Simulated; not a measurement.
C4H12NSi, charge -1, singlet, at a GFN2-xTB geometry (a state made from the parent by changing its charge) (a gas-phase anion, which may not be bound at this level); the program with CASSCF(2,4)/STO-3G.

The program was given this input:
Input for the program:
```yaml
crystal:
  periodic: [false, false, false]
  atoms:
    - {symbol: C, position_ang: [2.47696912, -0.15720109, 0.37620269]}
    - {symbol: N, position_ang: [1.14700201, -0.32616150, 0.86956601]}
    - {symbol: Si, position_ang: [-0.24492568, -0.01223978, 0.03890764]}
    - {symbol: C, position_ang: [-0.61204765, 1.79605639, -0.58686280]}
    - {symbol: C, position_ang: [-1.72491327, -0.40796095, 1.18248749]}
    - {symbol: C, position_ang: [-0.64282411, -1.00050479, -1.59262924]}
    - {symbol: H, position_ang: [2.72248337, 0.88392542, 0.09029969]}
    - {symbol: H, position_ang: [2.71082319, -0.77838187, -0.51006928]}
    - {symbol: H, position_ang: [3.19059998, -0.44666445, 1.16378987]}
    - {symbol: H, position_ang: [-1.59824046, 1.92738974, -1.03132164]}
    - {symbol: H, position_ang: [0.12343166, 2.09637520, -1.33284989]}
    - {symbol: H, position_ang: [-0.53109867, 2.50100440, 0.23904059]}
    - {symbol: H, position_ang: [-1.70706436, 0.21281447, 2.07223610]}
    - {symbol: H, position_ang: [-2.67400960, -0.23839493, 0.67865488]}
    - {symbol: H, position_ang: [-1.70174967, -1.44363916, 1.50488540]}
    - {symbol: H, position_ang: [0.09333144, -0.77360299, -2.36347557]}
    - {symbol: H, position_ang: [-0.58442812, -2.07143319, -1.40465745]}
    - {symbol: H, position_ang: [-1.62723791, -0.79724263, -2.01339053]}
basis:
  gaussian:
    orbitals: STO-3G
hamiltonian:
  xc: hf
total_charge: -1
magnetization: {spin_polarized: false}
correlation: {active_space: {window: {electrons: 2, orbitals: 4}}}
```

The log (banner, timings and long lists left out):

```
Functional definition: HF
614 factors; integrals over basis functions are off by at most 4.4e-5 eV
mean field evaluation 1: about -13487.8718 eV, gradient 3.0e1 eV
mean field evaluation 2: about -13488.1466 eV, gradient 3.0e1 eV
mean field evaluation 4: about -13491.2995 eV, gradient 2.3e0 eV
mean field evaluation 8: about -13491.3234 eV, gradient 4.5e-2 eV
mean field -13491.32338373 eV, -495.7969896045 hartree, gradient 2.4e-6 eV, S^2 0.000000; 0 other end points of the search recorded, 0 dependent functions left out
reference -13491.32338373 eV, -495.7969896045 hartree; 29, 29 occupied and 17, 17 virtual orbitals, 614 factors
state -13491.77027605 eV, -495.8134125945 hartree
2 active orbitals were swapped for others, from the solution at -13491.72301196 eV, -495.8116756713 hartree to that at -13491.77027605 eV, -495.8134125945 hartree; typed "places" are swapped only where nearly empty or full, and so, without "given_window_search", are "orbital_numbers", "shells" and a window whose orbitals a file names under [Active]
Total energy: -13491.77027605 eV, -495.8134125945 hartree
```
